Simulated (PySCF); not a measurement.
Gas-phase reaction: 6 SiH₂ + SiHF₃ = 3 SiHF + 2 Si₂H₅

Method: PySCF energies plus ideal-gas RRHO corrections (1 bar). † marks an energy on the PBE0/def2-TZVP geometry and frequencies; other levels use their own. CCSD(T) freezes the core. 6-31G* has spherical d functions here. Open shells (unrestricted): Si₂H₅ (multiplicity 2); the rest are closed-shell singlets. B3LYP is the form with VWN-RPA correlation. SiHF, Si₂H₅: computed as isolated molecules; such fragments, hydroxides, amides, oligomers or adducts are transient or little studied in the gas. CCSD(T) isn't extrapolated to the basis-set limit.

```tsv
level	ΔH°(298 K), kJ
B3LYP/6-31G*	___
BLYP/def2-TZVP†	-411
CCSD(T)/def2-SVP†	___
CCSD(T)/def2-TZVPP†	___
HF/def2-TZVP†	-411
PBE0/def2-QZVP†	-492
PBE0/def2-TZVP	-489
LDA/def2-TZVP†	___
```

Task: Some entries are withheld; supply them.

Result: 
- B3LYP/6-31G*, ΔH°(298 K), kJ: -411
- CCSD(T)/def2-SVP†, ΔH°(298 K), kJ: -394
- CCSD(T)/def2-TZVPP†, ΔH°(298 K), kJ: -402
- LDA/def2-TZVP†, ΔH°(298 K), kJ: -536
